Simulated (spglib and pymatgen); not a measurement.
## YbBPt₂ in P6₂22

Space group P6₂22 (No. 180); a = 5.471 Å, b = 5.471 Å, c = 7.552 Å, α = 90.00°, β = 90.00°, γ = 120.00°

```json
[
 {"atom": "Yb", "site": "3d", "symmetry": "222", "x": "0.5000", "y": "0.0000", "z": "0.5000"},
 {"atom": "B", "site": "3c", "symmetry": "222", "x": "0.5000", "y": "0.0000", "z": "0.0000"},
 {"atom": "Pt", "site": "6j", "symmetry": "..2", "x": "0.2953", "y": "0.1477", "z": "0.1667"}
]
```

In the conventional cell, repeated periodically, the B atom at (0.5000, 0.0000, 0.0000) of the first cell is removed; no atom relaxes.

Question: Give the symmetry of the changed crystal and its independent sites.

Answer: Orthorhombic, point group 222 (order 4, from 12), Pearson symbol oS22. Sites in one of the equivalent settings:

Space group C222 (No. 21); a = 5.4707 Å, b = 9.4756 Å, c = 7.5523 Å, α = 90.00°, β = 90.00°, γ = 90.00°

```json
[
 {"atom": "Yb", "site": "2c", "symmetry": "222", "x": "0.0000", "y": "0.5000", "z": "0.5000"},
 {"atom": "Yb", "site": "4k", "symmetry": "..2", "x": "0.2500", "y": "0.2500", "z": "0.8333"},
 {"atom": "B", "site": "4k", "symmetry": "..2", "x": "0.2500", "y": "0.2500", "z": "0.3333"},
 {"atom": "Pt", "site": "4h", "symmetry": ".2.", "x": "0.5000", "y": "0.3523", "z": "0.5000"},
 {"atom": "Pt", "site": "8l", "symmetry": "1", "x": "0.2215", "y": "0.0738", "z": "0.1667"}
]
```

Structure: Materials Project mp-1095422, relaxed with DFT. By spglib and pymatgen, symprec 0.01 Å.
